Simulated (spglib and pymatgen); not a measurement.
Space group Immm (No. 71); a = 4.450 Å, b = 5.894 Å, c = 8.538 Å, α = β = γ = 90.00°

```json
[
 {"atom": "Ca", "site": "4j", "symmetry": "mm2", "x": "0.0000", "y": "0.5000", "z": "0.2010"},
 {"atom": "Cd", "site": "2a", "symmetry": "mmm", "x": "0.0000", "y": "0.0000", "z": "0.0000"},
 {"atom": "Pt", "site": "4h", "symmetry": "m2m", "x": "0.0000", "y": "0.2249", "z": "0.5000"}
]
```

Expand the sites to the full conventional cell.

10 atoms, in fractional coordinates:

| atom | x | y | z |
|---|---|---|---|
| Ca | 0.0000 | 0.5000 | 0.2010 |
| Ca | 0.0000 | 0.5000 | 0.7990 |
| Ca | 0.5000 | 0.0000 | 0.2990 |
| Ca | 0.5000 | 0.0000 | 0.7010 |
| Cd | 0.0000 | 0.0000 | 0.0000 |
| Cd | 0.5000 | 0.5000 | 0.5000 |
| Pt | 0.0000 | 0.2249 | 0.5000 |
| Pt | 0.0000 | 0.7751 | 0.5000 |
| Pt | 0.5000 | 0.2751 | 0.0000 |
| Pt | 0.5000 | 0.7249 | 0.0000 |

Coordinates from mp-1069824 of the Materials Project (computed, not measured). Worked out with spglib and pymatgen to 0.01 Å.
